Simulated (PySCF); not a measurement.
Gas-phase reaction: BH2 + C3H7 (i-propyl) = B(CH3)3

Method: PySCF energies plus ideal-gas RRHO corrections (1 bar). † marks an energy on the PBE0/def2-TZVP geometry and frequencies; other levels use their own. MP2 freezes the core. Open shells (unrestricted): BH2 (multiplicity 2), C3H7 (i-propyl) (multiplicity 2); the rest are closed-shell singlets. MP2 isn't extrapolated to the basis-set limit.

MP2/def2-TZVPP† gives ΔH°(298 K) = -533 kJ.

Task: What do MP2/def2-SVP†, PBE0/def2-QZVP†, PBE0/def2-TZVP give?

Result: MP2/def2-SVP†: -520 kJ; PBE0/def2-QZVP†: -514 kJ; PBE0/def2-TZVP: -513 kJ. For scale, ΔH°(298 K) is -533 kJ at this level, -536 kJ at ωB97M-V/def2-TZVP†, and runs from -588 to -392 kJ over the 18 levels computed.
